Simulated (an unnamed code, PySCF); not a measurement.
Conformers of C3H6O2 (SMILES CCC(=O)O), B3LYP-D3(BJ)/def2-TZVP minima from an xTB search, which can miss the lowest.
Conformer 1 (charge 0, multiplicity 1):
```xyz
11

C     -1.452     0.185     0.261
C     -0.211    -0.326    -0.455
C      1.073     0.134     0.185
O      1.171     0.831     1.160
O      2.156    -0.339    -0.480
H     -2.352    -0.175    -0.239
H     -1.476     1.274     0.274
H     -1.474    -0.155     1.297
H     -0.189    -0.004    -1.500
H     -0.186    -1.419    -0.487
H      2.940    -0.006    -0.016
```

Correlated levels freeze the cores. CBS: X⁻³ extrapolation of the correlation energy, Hartree–Fock from the larger set. MP2 and its Hartree–Fock in cc-pVQZ are density fitted. Rows in 6-31G* carry no dispersion term and start afresh at each structure (6-31G* with six Cartesian d functions).

Programs: unnamed code (Gaussian orbitals); PySCF for 6-31G* rows.

Electronic energies of 2 conformers above conformer 1 (kcal/mol):

```
level                                         conformer 1  conformer 2
--------------------------------------------  -----------  -----------
PBE/def2-TZVPP                                       0.00         1.04
B3LYP/6-31G*                                         0.00         1.09
wB97M-V/def2-TZVPP                                   0.00         1.10
MP2/CBS(cc-pVTZ, cc-pVQZ) + ΔCCSD(T)/cc-pVDZ         0.00         0.95
```

### Question
Give Boltzmann populations at 298.15 K for each level, counting each conformer once and leaving out zero-point, thermal and symmetry terms.

### Answer

Weights exp(−E/RT) with RT = 0.5925 kcal/mol, divided by their sum:
- PBE/def2-TZVPP: 85 %, 15 %
- B3LYP/6-31G*: 86 %, 14 %
- wB97M-V/def2-TZVPP: 87 %, 13 %
- MP2/CBS(cc-pVTZ, cc-pVQZ) + ΔCCSD(T)/cc-pVDZ: 83 %, 17 %
The share of conformer 1 runs from 83 to 87 % over these levels.

The unnamed code is a program for electronic structure.
